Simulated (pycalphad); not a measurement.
Source of the numbers: pycalphad with the COST 507 light-alloy database (1999); pressure 1 atm. The data set is of 1999 and partly superseded. Amounts are mole fractions of atoms. Kinetics are ignored, which matters at the lower temperatures.

Question: Give the equilibrium state of Al-66.77Ce (wt.%) at 800 K.

Answer: 
```
T = 800.00 K, P = 101325 Pa, N = 1 mol of atoms
G = -77633 J/mol, H = -32519 J/mol, S = 56.39 J/(mol K)  (SER reference)
chemical potentials (J/mol): Al -45917, Ce -159595
phase             fraction      x(Al)      x(Ce)
AL3_CEND            0.6520     0.7500     0.2500
AL2_CEND            0.3480     0.6667     0.3333
```

Question: Give the equilibrium state of Al-66.77Ce (wt.%) at 1600 K.

Answer: 
```
T = 1600.00 K, P = 101325 Pa, N = 1 mol of atoms
G = -133682 J/mol, H = 3842 J/mol, S = 85.95 J/(mol K)  (SER reference)
chemical potentials (J/mol): Al -100368, Ce -219774
phase             fraction      x(Al)      x(Ce)
AL2_CEND            0.5680     0.6667     0.3333
LIQUID              0.4320     0.7924     0.2076
```

Database names, with the compositions (at.%) that they take in these runs: AL2_CEND: Al 67 Ce 33; AL3_CEND: Al 75 Ce 25.
